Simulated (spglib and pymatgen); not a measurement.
Simulated powder pattern, Cu Kα1, λ = 1.54056 Å (kinematic, ideal powder, no thermal factors, no anomalous dispersion; the 14 strongest lines at most, above 1 %, up to 2θ = 90°):

```json
[
 {"2θ (°)": "12.74", "I/Imax (%)": "15"},
 {"2θ (°)": "15.56", "I/Imax (%)": "31"},
 {"2θ (°)": "21.97", "I/Imax (%)": "31"},
 {"2θ (°)": "22.17", "I/Imax (%)": "31"},
 {"2θ (°)": "26.87", "I/Imax (%)": "12"},
 {"2θ (°)": "27.19", "I/Imax (%)": "38"},
 {"2θ (°)": "31.41", "I/Imax (%)": "100"},
 {"2θ (°)": "38.78", "I/Imax (%)": "15"},
 {"2θ (°)": "44.81", "I/Imax (%)": "36"},
 {"2θ (°)": "45.22", "I/Imax (%)": "37"},
 {"2θ (°)": "56.09", "I/Imax (%)": "19"},
 {"2θ (°)": "74.19", "I/Imax (%)": "14"},
 {"2θ (°)": "74.80", "I/Imax (%)": "16"},
 {"2θ (°)": "83.21", "I/Imax (%)": "12"}
]
```

Task: To which candidate does the pattern belong?
A. Cs3BiF6, Fm-3m (No. 225), a = b = c = 10.0749 Å, α = β = γ = 90.00°
B. Cs3Bi2Br9, P-3m1 (No. 164), a = b = 8.0140 Å, c = 9.9448 Å, α = β = 90.00°, γ = 120.00°
C. Cs2CaBr4, I4/mmm (No. 139), a = b = 5.6789 Å, c = 18.1215 Å, α = β = γ = 90.00°
D. CsCaBr3, Pm-3m (No. 221), a = b = c = 5.7087 Å, α = β = γ = 90.00°

Result: B, Cs3Bi2Br9, P-3m1 (No. 164), a = b = 8.0140 Å, c = 9.9448 Å, α = β = 90.00°, γ = 120.00°

Other candidates: Cs2CaBr4, DFT-relaxed, Materials Project mp-1025267; CsCaBr3, DFT-relaxed, Materials Project mp-30056; Cs3BiF6, DFT-relaxed, Materials Project mp-1112606.

The structure is the DFT-relaxed one (GGA, GGA+U or r2SCAN) of Materials Project entry mp-27544. Worked out with spglib and pymatgen to 0.01 Å.
